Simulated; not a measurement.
**BP (honeycomb monolayer): converging the G0W0 gap**

How do accuracy and time trade against each other in G0W0 on BP (honeycomb monolayer)?

Calculated with an electronic-structure code; G0W0 on LDA, plane waves, PAW; PAW set soft_1.

### Step 1. Starting point

The cell holds 2 atoms: 1 B and 1 P. Its edges and angles: a = 3.179 Å, b = 3.179 Å, c = 23.200 Å, α = 90.0°, β = 90.0°, γ = 120.0°. Vacuum lies along c.

The structure was relaxed with LDA. The runs that relaxed it are not among those shown. The Coulomb interaction is cut off across the vacuum.

### Step 2. 121 empty bands, screening to 41 eV

G0W0 replaces the xc potential by the self-energy, built once from these orbitals. Only a window of levels is corrected, while the sums run over the empty bands that the input names. This step takes PAW set soft_1 files.

File input.yaml:

```yaml
crystal:
  lattice:
    - [3.1787129149, 0.0, 0.0]
    - [-1.5893564574, 2.7528461356, 0.0]
    - [0.0, 0.0, 23.2]
  atoms:
    - { symbol: B, position: [0.3333333333, 0.6666666667, 0.5] }
    - { symbol: P, position: [0.6666666667, 0.3333333333, 0.5] }
  periodic: [true, true, false]
kpoints:
  mp_grid: { grid: [6, 6, 1] }
hamiltonian:
  xc: lda
  pseudopotentials: { kind: paw, paw: { folder: soft_1 }, xc_functional: pbe }
scf:
  occupations: { method: fixed }
gw:
  n_empty_bands: 121
  ecut_chi: 41
  qp_bands: [v2, c2]
  qp_kpoints: band_edges
  screening: { model: contour_deformation }
```

On the command line:

```bash
$ dft run input.yaml --threads 4 --pin off --max-ram 17510MiB --backend cpu --events-out ev --progress --plain --runs-dir out
```

Numbers of over 12 decimals in the logs are rounded to 6 here.

Output:

```text
Engine: dft, x86_64-unknown-linux-gnu
Pseudopotentials: kind: paw
Pseudopotential: B, paw, valence charge 3, recommended cutoff 420 eV (normal), soft_1/B.paw
Pseudopotential: P, paw, valence charge 5, recommended cutoff 420 eV (normal), soft_1/P.paw
Functional definition: SPW92
  exchange = slater_x
  correlation = pw_c
Crystal: 2 atoms, lattice volume = 203.012 Å³
Basis set: ecut = 420 eV, 3989 PW (Γ)
Bands: 8, of which v1, the nominal top of the filled ones, is band 4 counted from 1 (3 counted from 0)
Symmetry: 12 space group operations
Space group: P-6m2 (ITA 187), of the structure as read, at distance tolerance 5.9e-5 Å
k-points: 7 of 36 (time reversal used)
Non-local potential: B, projectors of the file, l = 0: 2, l = 1: 2, l = 2: 1
Non-local potential: P, projectors of the file, l = 0: 2, l = 1: 2, l = 2: 1
PAW form: soft (Blöchl's): semilocal exchange-correlation on the pseudo side does not see the compensation charge
PAW frozen core: B, regenerated for the run's functional, and the local potential with it (the file was generated under x = pbe(κ = 0.804, μ = 0.219515), c = pbe(β = 0.066725))
PAW frozen core: P, regenerated for the run's functional, and the local potential with it (the file was generated under x = pbe(κ = 0.804, μ = 0.219515), c = pbe(β = 0.066725))
PAW one-centre angular grid: B, 110 points (default); XC on 64 Gauss nodes
PAW one-centre angular grid: P, 110 points (default); XC on 64 Gauss nodes
Initial density: superposition of atomic densities (neutral atoms: chi_scale 0, normalization atom)
Initial wavefunctions: pseudopotential atomic-orbital guess
Functional: x = slater, c = lda
SCF iter   1: F=—  HF=-876.536753 eV  |F-HF|=—  |Δ(HF+E_count)|=         —  Δρ=3.40e-2  dr2=2.95e0  ethr=3.10e-3  ⟨swp⟩=7.7  Hψ=520  notcnv=0  defer=12
preconditioner: auto → none  [insulator: Δε(μ)=0.060 eV  Ē_g=12.119 eV  n_scr=10 (ndim 8)  ℏωp=7.4 eV  f_vac=0.766  ε∞_Penn≈1.4]
SCF iter   2: F=—  HF=-875.709471 eV  |F-HF|=—  |Δ(HF+E_count)|=   8.27e-1  Δρ=1.44e-2  dr2=4.25e-1  ethr=3.10e-3  ⟨swp⟩=4.7  Hψ=211  notcnv=0  defer=13
SCF iter   3: F=—  HF=-875.583540 eV  |F-HF|=—  |Δ(HF+E_count)|=   1.26e-1  Δρ=5.47e-3  dr2=3.32e-2  ethr=3.10e-3  ⟨swp⟩=2.4  Hψ=146  notcnv=0  defer=12
SCF iter   4: F=—  HF=-875.574296 eV  |F-HF|=—  |Δ(HF+E_count)|=   9.24e-3  Δρ=1.65e-3  dr2=2.93e-3  ethr=4.15e-4  ⟨swp⟩=2.7  Hψ=98  notcnv=0  defer=14
SCF iter   5: F=—  HF=-875.574009 eV  |F-HF|=—  |Δ(HF+E_count)|=   2.87e-4  Δρ=1.48e-4  dr2=4.28e-5  ethr=3.66e-5  ⟨swp⟩=3.1  Hψ=117  notcnv=0  defer=13
SCF iter   6: F=—  HF=-875.574012 eV  |F-HF|=—  |Δ(HF+E_count)|=   3.25e-6  Δρ=7.40e-5  dr2=1.26e-5  ethr=5.36e-7  ⟨swp⟩=3.0  Hψ=117  notcnv=0  defer=13
SCF iter   7: F=—  HF=-875.574007 eV  |F-HF|=—  |Δ(HF+E_count)|=   4.88e-6  Δρ=1.02e-5  dr2=2.37e-7  ethr=1.58e-7  ⟨swp⟩=2.7  Hψ=85  notcnv=0  defer=13
SCF iter   8: F=-875.574007 eV  HF=-875.574007 eV  |F-HF|=2.57e-10  |Δ(HF+E_count)|=   1.37e-7  Δρ=9.86e-7  dr2=1.74e-9  ethr=1.25e-9  ⟨swp⟩=12.4  Hψ=499  notcnv=0
SCF 1 converged in 8 iterations: F = -875.574007 eV  dr2 = 1.74e-9
  greatest PAW one-centre occupation: 0.765 electrons in one spin orbital (limit 2), on the P atom at site 1 (counted from 0), in its partial waves of l = 0
NSCF: frozen V_eff on 7 k-points
G₀W₀ screening: q 1/7
[... further progress lines ...]
SCF converged after 8 iterations
Free energy (F): -875.574007 eV
Harris-Foulkes:  -875.574007 eV  (|F-HF|=2.57e-10)
Internal energy: -875.574007 eV  (E = F + TS)
E sigma→0 (E₀):  -875.574007 eV
Fermi energy:    -5.255232 eV
--- Per-component energies (eV) ---
  E_band       = -90.794007
  E_kinetic    = 118.933118
  E_local      = -3500.442717  (includes V_loc(G=0)·N_el)
  E_nonlocal   = 42.658873
  E_hartree    = 1679.268995
  E_xc         = -104.322093
  E_vxc        = -99.052030  (∫ρ·V_xc dr)
  E_paw        = -601.567882  (= ΣΔE_a)
  E_vpaw       = -11.428201  (= ΣTr[D̂ρ^β])
  E_aug_tail   = 0.000008  (compensation charges beyond the density's cutoff)
  E_ewald      = 1489.734506
  E_core_change = 0.163186  (= ΣΔE_core)
  E_smearing   = -0.000000  (= −TS)
  E_closure    = -0.000000  (closes the sum)
  Σ components = -875.574007   (vs F -875.574007, Δ=0.00e0)
--- Band table (eV; the first three rows and the last of 7) ---
  k-point 0: bands = ["-19.0642", "-9.5865", "-6.9343", "-6.9343", "-1.5773 (-1.5774°)", "-0.5863", "-0.5863", "-0.2477"]
  k-point 1: bands = ["-18.6372", "-9.1178", "-8.7208", "-7.6289", "-1.2989 (-1.2989°)", "-0.9570 (-0.9570°)", "0.2852", "1.0078"]
  k-point 2: bands = ["-17.4220", "-11.7504", "-8.5941", "-7.7739", "-2.0631", "-1.7492", "0.5206", "1.8955"]
  k-point 6: bands = ["-15.5538", "-13.1497", "-11.7241", "-5.2552", "-4.4713", "0.9165", "2.0582", "3.0819"]
  ° read free of the cell's end (the report's vacuum.weakly_bound_levels)
--- G₀W₀: contour deformation, 6 samples at zero and on the imaginary axis and 2 off it, 36 q-points, 121 empty bands' worth ---
  eigenvalues of the whole cell's RPA ε∞ on this k-mesh (on a slab, of 1 + 4πα/V) = 1.1066, 9.8115, 9.8115; static W/v taken at q = 0 is 0.344299
  bands read: the sum over 125 bands ends inside a degenerate multiplet in 1 slot, whose members it reads at an even weight; the widest, k=0: bands 125 to 126 (counted from 1) at 1/2 each
  gw.qp_kpoints: band_edges: 5 of 7 stored k-points solved, in 1 pass; an edge of the gap read off the rows below is read off those points alone
    valence top: of the k-points left out ik 5 came nearest to being solved in a further pass, in band 4 (counted from 1, as in the quasiparticle table): it holds the edge there only if its correction is more favourable than any solved in that band by at least 1.248 eV; those differ by 0.176 eV
    conduction bottom: of the k-points left out ik 5 came nearest to being solved in a further pass, in band 5 (counted from 1, as in the quasiparticle table): it holds the edge there only if its correction is more favourable than any solved in that band by at least 0.794 eV; those differ by 0.569 eV
  `?` marks the rows in doubt; gw_qp.tsv's column doubts and the gw_qp event give each row's grounds
    ik  band        ε_KS         Σx   Σc(E_QP)       V_xc       Z   E_QP_lin       E_QP  E_QP is
     0     3     -6.9343   -17.9062     2.6521   -15.4384  0.6074    -6.7544    -6.7500  root
     0     4     -6.9343   -17.9062     2.6521   -15.4384  0.6074    -6.7544    -6.7500  root
     0     5     -1.5773    -1.7695    -2.7489    -4.6398  0.6797    -1.4539    -1.4560  root
     0     6     -0.5863    -7.8594    -4.9707   -13.5807  0.5977     0.3579     0.1644  root ?
     1     3     -8.7208   -18.3074     3.2783   -15.1208  0.5734    -8.6306    -8.6292  root ?
     1     4     -7.6289   -17.8962     2.8456   -15.1926  0.5984    -7.4898    -7.4869  root ?
     1     5     -1.2989    -6.4138    -4.3358   -11.3862  0.6157    -0.5600    -0.6622  root ?
     1     6     -0.9570    -3.0087    -3.1509    -6.4440  0.6619    -0.6582    -0.6725  root
     2     3     -8.5941   -18.1040     3.2153   -14.9801  0.5847    -8.5040    -8.5027  root ?
     2     4     -7.7739   -14.0335     2.4235   -11.6182  0.5414    -7.7657    -7.7656  root ?
     2     5     -2.0631    -7.7757    -4.5629   -13.0288  0.6135    -1.2395    -1.3730  root ?
     2     6     -1.7492    -6.8309    -4.5890   -11.9549  0.5460    -1.1928    -1.2143  root ?
     3     3     -8.9693   -18.2150     3.3669   -14.9205  0.5815    -8.8976    -8.8969  root ?
     3     4     -6.3760   -13.6820     1.5207   -12.2150  0.5933    -6.3227    -6.3223  root ?
     3     5     -3.8949    -7.1995    -3.4294   -11.1337  0.6136    -3.3362    -3.3901  root
     3     6     -2.3850    -7.8199    -4.4859   -12.9776  0.6115    -1.5934    -1.7132  root ?
     6     3    -11.7241   -17.7255     4.2840   -13.5072  0.4984   -11.6593   -11.6584  root ?
     6     4     -5.2552   -13.6671     0.8474   -12.9356  0.6105    -5.1411    -5.1393  root
     6     5     -4.4713    -7.6054    -3.1624   -11.2937  0.6116    -3.8837    -3.9454  root
     6     6      0.9165    -3.4479    -4.2638    -8.1299  0.6610     1.3592     1.3347  root
```

Elapsed: 4.3 s, on 4 threads of Intel Xeon 6975P-C (Granite Rapids), shared host; peak memory 0.83 GiB.

This step gave:

- bands summed: 125
- plane waves in the screening matrix: 127
- q-points in the mesh: 36
- G0W0 gap on the mesh: 1.194 eV
- k of the valence top: 0.3333, 0.3333, 0
- k of the conduction bottom: 0.3333, 0.3333, 0
- starting gap on the mesh: 0.7839 eV
- Z at the valence top: 0.6105
- Z at the conduction bottom: 0.6116
- least direct G0W0 gap on the computed points: 1.194 eV

The gap on the mesh goes from 0.78 eV to 1.19 eV, a correction of +0.41 eV. Between the two edge states, bare exchange in place of the xc potential would open the gap by 4.42 eV, and correlation takes back 4.01 eV.

### Step 3. 299 empty bands, screening to 75 eV

Bands and screening cutoff are moved together, since each hides the error of the other.

input.yaml: that of step 2 with these lines changed.

```diff
@@ -16,5 +16,6 @@
   occupations: { method: fixed }
+  convergence: { dr2_threshold: 1.0e-10 }
 gw:
-  n_empty_bands: 121
-  ecut_chi: 41
+  n_empty_bands: 299
+  ecut_chi: 75.0
   qp_bands: [v2, c2]
```

Output:

```text
[...]
Crystal: 2 atoms, lattice volume = 203.012 Å³
Basis set: ecut = 420 eV, 3989 PW (Γ)
Bands: 8, of which v1, the nominal top of the filled ones, is band 4 counted from 1 (3 counted from 0)
Symmetry: 12 space group operations
[...]
k-points: 7 of 36 (time reversal used)
[...]
SCF iter   1: F=—  HF=-876.536753 eV  |F-HF|=—  |Δ(HF+E_count)|=         —  Δρ=3.40e-2  dr2=2.95e0  ethr=3.10e-3  ⟨swp⟩=7.7  Hψ=520  notcnv=0  defer=12
[...]
SCF iter   9: F=-875.574007 eV  HF=-875.574007 eV  |F-HF|=5.34e-12  |Δ(HF+E_count)|=  7.57e-10  Δρ=1.57e-7  dr2=3.61e-11  ethr=1.25e-12  ⟨swp⟩=13.1  Hψ=508  notcnv=0
SCF 1 converged in 9 iterations: F = -875.574007 eV  dr2 = 3.61e-11
[...]
NSCF: frozen V_eff on 7 k-points
G₀W₀ screening: q 1/7
[... further progress lines ...]
SCF converged after 9 iterations
Free energy (F): -875.574007 eV
[...]
Internal energy: -875.574007 eV  (E = F + TS)
E sigma→0 (E₀):  -875.574007 eV
Fermi energy:    -5.255156 eV
[...]
--- Band table (eV; the first three rows and the last of 7) ---
[...]
° read free of the cell's end (the report's vacuum.weakly_bound_levels)
[...]
0     3     -6.9342   -17.9061     2.3349   -15.4384  0.6031    -7.0695    -7.0670  root
     0     4     -6.9342   -17.9061     2.3349   -15.4384  0.6031    -7.0695    -7.0670  root
     0     5     -1.5773    -1.7695    -2.7838    -4.6397  0.6790    -1.4899    -1.4909  root
     0     6     -0.5862    -7.8594    -5.1224   -13.5807  0.5951     0.1022     0.0128  root ?
     1     3     -8.7208   -18.3074     3.0150   -15.1208  0.5638    -8.8978    -8.8924  root ?
     1     4     -7.6288   -17.8962     2.5481   -15.1926  0.5945    -7.7876    -7.7844  root ?
     1     5     -1.2988    -6.4134    -4.4894   -11.3856  0.6127    -0.7673    -0.8160  root
     1     6     -0.9570    -3.0090    -3.2204    -6.4445  0.6602    -0.7348    -0.7418  root
     2     3     -8.5940   -18.1039     2.9387   -14.9801  0.5807    -8.7846    -8.7792  root ?
     2     4     -7.7738   -14.0335     2.2684   -11.6182  0.5359    -7.9248    -7.9207  root ?
     2     5     -2.0630    -7.7757    -4.7203   -13.0288  0.6085    -1.4687    -1.5303  root
     2     6     -1.7492    -6.8309    -4.8158   -11.9549  0.5393    -1.4395    -1.4410  root ?
     3     3     -8.9692   -18.2150     3.0965   -14.9205  0.5782    -9.1734    -9.1671  root ?
     3     4     -6.3759   -13.6820     1.3221   -12.2149  0.5840    -6.5240    -6.5208  root ?
     3     5     -3.8948    -7.1995    -3.6110   -11.1337  0.6094    -3.5534    -3.5717  root
     3     6     -2.3849    -7.8199    -4.6387   -12.9776  0.6119    -1.8094    -1.8660  root
     6     3    -11.7240   -17.7255     4.1036   -13.5071  0.4923   -11.8414   -11.8387  root ?
     6     4     -5.2552   -13.6671     0.6229   -12.9356  0.6048    -5.3652    -5.3637  root
     6     5     -4.4712    -7.6054    -3.3583   -11.2937  0.6069    -4.1230    -4.1413  root
     6     6      0.9166    -3.4479    -4.3938    -8.1299  0.6494     1.2109     1.2048  root
```

Run time: 17 s. Hardware: 4 threads; peak memory 1.9 GiB; 63 s of CPU time.

This step gave:

| Item | Value |
| --- | --- |
| bands summed | 303 |
| plane waves in the screening matrix | 297 |
| q-points in the mesh | 36 |
| G0W0 gap on the mesh | 1.222 eV |
| k of the valence top | 0.3333, 0.3333, 0 |
| k of the conduction bottom | 0.3333, 0.3333, 0 |
| starting gap on the mesh | 0.7839 eV |
| Z at the valence top | 0.6048 |
| Z at the conduction bottom | 0.6069 |
| least direct G0W0 gap on the computed points | 1.222 eV |

Against the run with 6×6×1 mesh, 121 empty bands, screening to 41 eV, PAW set soft_1 files, the gap moves by +0.03 eV.

### Step 4. Side by side

Times are wall times on 4 threads of Intel Xeon 6975P-C (Granite Rapids), shared host, good to a factor of about two.

```csv
mesh,files,frequency,bands summed,cutoff (eV),start (eV),G0W0 (eV),time,host memory (GiB)
6×6×1,PAW set soft_1,contour deformation,125,41,0.784,1.194,4.3 s,0.83
6×6×1,PAW set soft_1,contour deformation,303,75,0.784,1.222,17 s,1.9
```

How the two edges are built up, in eV (the quasiparticle level is the starting level plus Σx plus Σc less Vxc):

```csv
run,edge,start,Σx,Σc,Vxc,Z,QP
125 bands,valence top,-5.26,-13.67,0.85,-12.94,0.61,-5.14
125 bands,conduction bottom,-4.47,-7.61,-3.16,-11.29,0.61,-3.95
303 bands,valence top,-5.26,-13.67,0.62,-12.94,0.60,-5.36
303 bands,conduction bottom,-4.47,-7.61,-3.36,-11.29,0.61,-4.14
```

### Step 5. Summary of results

```json
{
 "125 bands, 41 eV": "1.194 eV",
 "303 bands, 75 eV": "1.222 eV",
 "estimated limit in bands and cutoff": "1.24 eV",
 "mesh and start": "6×6×1, LDA"
}
```

**Reading.** A line in one over the bands through the two rungs gives 1.24 eV, +0.02 eV from the top rung; with two points alone it is an unchecked estimate. The rungs stand 0.05 eV (125 bands) and 0.02 eV (303 bands) from it. From 125 to 303 bands the gap moves by +0.03 eV while the time grows 3.9-fold. Σc changes by −0.22 eV at the valence top and −0.20 eV at the conduction bottom, so the levels themselves move more than the gap between them. The mesh in the plane is coarse for a sheet; gap and any exciton binding can still move on denser ones.

[Paths, hosts, dates, memory and timing lines, banners, echoed tables and standing remarks are left out of the program output.]

[Logs are printed without paths, hosts, clocks, repeated set-up lines and the standing remarks that a program may print on its own settings, such as how far it seeks lower states.]

[Runs of the session that timed out or met a known fault of the program may be left out.]

[Cells called generated may have been cut or substituted from an entry of the Crystallography Open Database or the Materials Project.]

[Hosts, paths, dates, database ids (printed as entryN), source tags and the programs' standing remarks are cut or masked in the printed files.]
